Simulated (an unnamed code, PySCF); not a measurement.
Potential energy curve for HCl, singlet.

- UHF/STO-3G = unrestricted Hartree-Fock/STO-3G run with PySCF
- RCCSDT(Q) = unnamed code with CCSDT(Q) on RHF/cc-pVTZ, frozen core
- NEVPT4(SD) = FIC NEVPT4(SD) on CASSCF(8,5)/cc-pVTZ, frozen core in the unnamed code
- UKS-LDA (SVWN5)/6-31G* = unrestricted LDA (SVWN5)/6-31G*, spherical d run with PySCF
- RCCSD(T) = unnamed code with CCSD(T) on RHF/cc-pVTZ, frozen core

Energies are in kJ/mol, each relative to the lowest point of its own curve near equilibrium.

```csv
R / Å,UHF/STO-3G,RCCSDT(Q),NEVPT4(SD),UKS-LDA (SVWN5)/6-31G*,RCCSD(T)
0.95,493.1,329.0,327.5,364.0,328.8
1.01,306.7,191.8,190.6,217.3,191.6
1.10,128.7,69.7,68.9,84.3,69.6
1.14,79.1,38.6,38.0,49.2,38.5
1.22,20.0,5.8,5.6,[?],5.7
1.26,6.0,0.5,0.4,[?],0.5
1.28,2.2,0.0,0.0,0.0,0.0
1.32,0.0,2.6,2.7,[?],2.6
1.33,0.4,3.9,4.0,[?],3.9
1.40,12.9,18.7,18.9,11.6,18.9
1.49,47.2,48.4,48.7,36.5,48.7
1.57,89.1,80.4,80.8,64.7,80.9
1.73,185.9,150.0,150.6,128.2,150.8
1.93,261.6,232.8,233.6,207.7,234.2
2.10,294.7,292.1,292.9,269.6,294.0
2.29,314.2,—,343.9,330.4,—
2.59,[?],—,393.8,397.5,—
2.81,331.0,—,412.9,424.9,—
3.13,[?],—,426.0,448.1,—
3.51,333.8,—,431.4,462.5,—
3.80,334.0,—,432.8,468.6,—
4.48,334.0,—,433.7,475.0,—
5.07,334.0,—,433.8,—,—
```

**Question.** What belongs in the gaps?

**Answer.** 
- 1.22, UKS-LDA (SVWN5)/6-31G*: 9.9
- 1.26, UKS-LDA (SVWN5)/6-31G*: 1.8
- 1.32, UKS-LDA (SVWN5)/6-31G*: 0.1
- 1.33, UKS-LDA (SVWN5)/6-31G*: 0.8
- 2.59, UHF/STO-3G: 327.3
- 3.13, UHF/STO-3G: 333.0

A dash means that the run gave no value there, or that the column was ended at a point which the program doubted or which failed a test of continuity chosen for this set; such a test can also cut sound points.

The unrestricted determinant behind UHF/STO-3G is spin-contaminated at 1.73 to 5.07 Å (<S²> up to 1.0, against 0.00 for a pure singlet). The T1 diagnostic of CCSD on the restricted reference of RCCSDT(Q), RCCSD(T) exceeds 0.045 at 2.81 to 5.07 Å. The unrestricted solution behind UKS-LDA (SVWN5)/6-31G* changes between 4.48 and 5.07 Å, which can leave a kink. The unrestricted determinant behind UKS-LDA (SVWN5)/6-31G* is spin-contaminated at 2.59 to 4.48 Å (<S²> up to 0.9, against 0.00 for a pure singlet).
